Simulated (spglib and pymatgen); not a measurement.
HoNiO$_{3}$ in Pnma

Space group Pnma (No. 62); a = 5.4972 Å, b = 7.3604 Å, c = 5.1310 Å, α = 90.00°, β = 90.00°, γ = 90.00°

```csv
atom,site,symmetry,x,y,z
Ho,4c,.m.,0.0758,0.2500,0.9797
Ni,4b,-1,0.0000,0.0000,0.5000
O,8d,1,0.1949,0.5511,0.1942
O,4c,.m.,0.4710,0.2500,0.1022
```

All Ho atoms are moved by 0.15 Å along [010], the rest is kept.

Question: What space group results, and how do the sites split?

Answer: Orthorhombic, point group mm2 (order 4, from 8), Pearson symbol oP20. Geometry alone; nothing is said of energy. Sites in one of the equivalent settings:

Space group Pna2₁ (No. 33); a = 5.4972 Å, b = 5.1310 Å, c = 7.3604 Å, α = β = γ = 90.00°

```csv
atom,site,symmetry,x,y,z
Ho,4a,1,0.4242,0.4797,0.2296
Ni,4a,1,0.0000,0.5000,0.0000
O,4a,1,0.1949,0.1942,0.0511
O,4a,1,0.1949,0.1942,0.4489
O,4a,1,0.0290,0.6022,0.2500
```

Structure: Materials Project mp-18974, relaxed with DFT. By spglib and pymatgen, symprec 0.01 Å.
